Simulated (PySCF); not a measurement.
Gas-phase reaction: 2 In(CH₃)₃ → 2 InCH₃ + C₂H₄ + 2 CH₄

Method: PySCF energies plus ideal-gas RRHO corrections (1 bar). † marks an energy on the PBE0/def2-TZVP geometry and frequencies; other levels use their own. MP2 freezes the core. All species are closed-shell singlets. B3LYP is the form with VWN-RPA correlation. In: scalar-relativistic def2 core potential, no spin-orbit coupling. InCH₃: computed as isolated molecules; such fragments, hydroxides, amides, oligomers or adducts are transient or little studied in the gas. MP2 isn't extrapolated to the basis-set limit.

```json
[
 {"level": "B3LYP/def2-TZVP†", "ΔH°(298 K), kJ": "-7"},
 {"level": "BLYP/def2-TZVP†", "ΔH°(298 K), kJ": "-39"},
 {"level": "HF/def2-TZVP†", "ΔH°(298 K), kJ": "-21"},
 {"level": "M06-2X/def2-TZVP†", "ΔH°(298 K), kJ": "76"},
 {"level": "MP2/def2-SVP†", "ΔH°(298 K), kJ": "78"},
 {"level": "MP2/def2-TZVPP†", "ΔH°(298 K), kJ": "103"},
 {"level": "PBE/def2-SVP", "ΔH°(298 K), kJ": "?"},
 {"level": "PBE/def2-TZVP†", "ΔH°(298 K), kJ": "?"},
 {"level": "r2SCAN/def2-TZVP†", "ΔH°(298 K), kJ": "81"},
 {"level": "LDA/def2-TZVP†", "ΔH°(298 K), kJ": "?"},
 {"level": "ωB97M-V/def2-TZVP†", "ΔH°(298 K), kJ": "?"}
]
```

Q: Fill in the missing entries.

A: 
- PBE/def2-SVP, ΔH°(298 K), kJ: 39
- PBE/def2-TZVP†, ΔH°(298 K), kJ: 49
- LDA/def2-TZVP†, ΔH°(298 K), kJ: 151
- ωB97M-V/def2-TZVP†, ΔH°(298 K), kJ: 84
